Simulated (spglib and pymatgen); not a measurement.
**Nd₂CO₅ structure problem**

Consider the following.

```yaml
crystal:
  lattice:
    - [1.96090, -3.52476, 0.00000]
    - [1.96090, 3.52476, 0.00000]
    - [0.00000, 0.00000, 15.68822]
  atoms:
    - { symbol: Nd, position: [0.33564, 0.66436, 0.40510] }
    - { symbol: Nd, position: [0.66436, 0.33564, 0.59490] }
    - { symbol: Nd, position: [0.66436, 0.33564, 0.90510] }
    - { symbol: Nd, position: [0.33564, 0.66436, 0.09490] }
    - { symbol: C, position: [0.07256, 0.92744, 0.25000] }
    - { symbol: C, position: [0.92744, 0.07256, 0.75000] }
    - { symbol: O, position: [0.01415, 0.98585, 0.67723] }
    - { symbol: O, position: [0.98585, 0.01415, 0.32277] }
    - { symbol: O, position: [0.98585, 0.01415, 0.17723] }
    - { symbol: O, position: [0.01415, 0.98585, 0.82277] }
    - { symbol: O, position: [0.25380, 0.74620, 0.25000] }
    - { symbol: O, position: [0.74620, 0.25380, 0.75000] }
    - { symbol: O, position: [0.33549, 0.66451, 0.94221] }
    - { symbol: O, position: [0.66451, 0.33549, 0.05779] }
    - { symbol: O, position: [0.66451, 0.33549, 0.44221] }
    - { symbol: O, position: [0.33549, 0.66451, 0.55779] }
```

**Question.** Determine the space group and list the independent atoms.

**Answer.** Orthorhombic, point group mmm, Pearson symbol oS32; the primitive cell holds 16 atoms. Sites, in one of the equivalent choices of origin:

Space group Cmcm (No. 63); a = 3.9218 Å, b = 7.0495 Å, c = 15.6882 Å, α = 90.00°, β = 90.00°, γ = 90.00°

```
atom  site  symmetry       x       y       z
----  ----  --------  ------  ------  ------
Nd      8f       m..  0.0000  0.3356  0.0949
C       4c       m2m  0.0000  0.0726  0.2500
O       8f       m..  0.0000  0.0142  0.6772
O       4c       m2m  0.0000  0.2538  0.2500
O       8f       m..  0.0000  0.6645  0.0578
```

Structure: Materials Project mp-1173626, relaxed with DFT. Worked out with spglib and pymatgen to 0.01 Å.
